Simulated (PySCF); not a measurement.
Gas-phase reaction: CH2FCF3 + H → F + CH3CF3

Method: PySCF energies plus ideal-gas RRHO corrections (1 bar). † marks an energy on the PBE0/def2-TZVP geometry and frequencies; other levels use their own. 6-31G* has spherical d functions here. Open shells (unrestricted): H (multiplicity 2), F (multiplicity 2); the rest are closed-shell singlets. Spin-orbit splitting is ignored; it lowers the true energy and changes the entropy of F. B3LYP is the form with VWN-RPA correlation.

```json
[
 {"level": "B3LYP/def2-TZVP†", "ΔH°(298 K), kJ": "[?]"},
 {"level": "BLYP/def2-TZVP†", "ΔH°(298 K), kJ": "[?]"},
 {"level": "HF/6-31G*", "ΔH°(298 K), kJ": "-58"},
 {"level": "HF/def2-TZVP†", "ΔH°(298 K), kJ": "-56"},
 {"level": "M06-2X/def2-TZVP†", "ΔH°(298 K), kJ": "25"},
 {"level": "PBE/def2-SVP", "ΔH°(298 K), kJ": "60"},
 {"level": "PBE0/def2-SVP†", "ΔH°(298 K), kJ": "[?]"},
 {"level": "PBE0/def2-TZVP", "ΔH°(298 K), kJ": "21"},
 {"level": "r2SCAN/def2-TZVP†", "ΔH°(298 K), kJ": "22"},
 {"level": "ωB97M-V/def2-TZVP†", "ΔH°(298 K), kJ": "[?]"},
 {"level": "ωB97X-V/def2-TZVP†", "ΔH°(298 K), kJ": "23"}
]
```

Task: Some entries are withheld; supply them.

Result: 
- B3LYP/def2-TZVP†, ΔH°(298 K), kJ: 12
- BLYP/def2-TZVP†, ΔH°(298 K), kJ: 27
- PBE0/def2-SVP†, ΔH°(298 K), kJ: 29
- ωB97M-V/def2-TZVP†, ΔH°(298 K), kJ: 21
